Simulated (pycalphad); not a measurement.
## Effect of Zn content in Mg-Zn

CALPHAD calculation (pycalphad, COST 507 light-alloy database (1999)), 1 atm. These are 1990s assessments: newer ones move some temperatures and phases. Amounts are mole fractions of atoms.

```json
[
 {"alloy": "Mg-45.73Zn (wt.%)", "liquidus (K)": "(withheld)", "first solid": "(withheld)", "solidus (K)": "(withheld)", "phases at 430 K": "(withheld)"},
 {"alloy": "Mg-87.12Zn (wt.%)", "liquidus (K)": "857", "first solid": "LAVES_C14", "solidus (K)": "654", "phases at 430 K": "LAVES_C14 0.73, MG2ZN11 0.27"},
 {"alloy": "Mg-98.24Zn (wt.%)", "liquidus (K)": "662", "first solid": "HCP_ZN", "solidus (K)": "640", "phases at 430 K": "HCP_ZN 0.70, MG2ZN11 0.30"}
]
```

Q: What belongs in the gaps?

A: 
- Mg-45.73Zn (wt.%), liquidus (K): 687
- Mg-45.73Zn (wt.%), first solid: HCP_A3
- Mg-45.73Zn (wt.%), solidus (K): 614
- Mg-45.73Zn (wt.%), phases at 430 K: HCP_A3 0.55, MGZN 0.45

Database names, with the compositions (at.%) that they take in these runs: MGZN: Zn 52 Mg 48; LAVES_C14: Zn 67 Mg 33; MG2ZN11: Zn 85 Mg 15. HCP_A3 is hcp; HCP_ZN is hcp (Zn).
